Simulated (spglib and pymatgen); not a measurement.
**OsO4: one structure**

```yaml
crystal:
  lattice:
    - [4.66095, -2.21795, 0.00000]
    - [4.66095, 2.21795, 0.00000]
    - [-3.76894, 0.00000, 7.58088]
  atoms:
    - { symbol: Os, position: [0.74667, 0.25333, 0.75000] }
    - { symbol: Os, position: [0.25333, 0.74667, 0.25000] }
    - { symbol: O, position: [0.08924, 0.14918, 0.69273] }
    - { symbol: O, position: [0.91076, 0.85082, 0.30727] }
    - { symbol: O, position: [0.85082, 0.91076, 0.80727] }
    - { symbol: O, position: [0.14918, 0.08924, 0.19273] }
    - { symbol: O, position: [0.64034, 0.59400, 0.92518] }
    - { symbol: O, position: [0.35966, 0.40600, 0.07482] }
    - { symbol: O, position: [0.40600, 0.35966, 0.57482] }
    - { symbol: O, position: [0.59400, 0.64034, 0.42518] }
```

Task: Give the reciprocal lattice vectors (with 2π) and the volume of the Brillouin zone.

Result: rows in 1/Å:
```
 0.6740  -1.4164   0.3351
 0.6740   1.4164   0.3351
 0.0000   0.0000   0.8288
```

Zone volume 1.583 Å⁻³.

Task: How many irreducible k-points remain of a Γ-centred 9×9×5 mesh, with time reversal?

Result: 115 of 405.

Structure: Materials Project mp-540783, relaxed with DFT. Analysis: spglib and pymatgen, 0.01 Å.
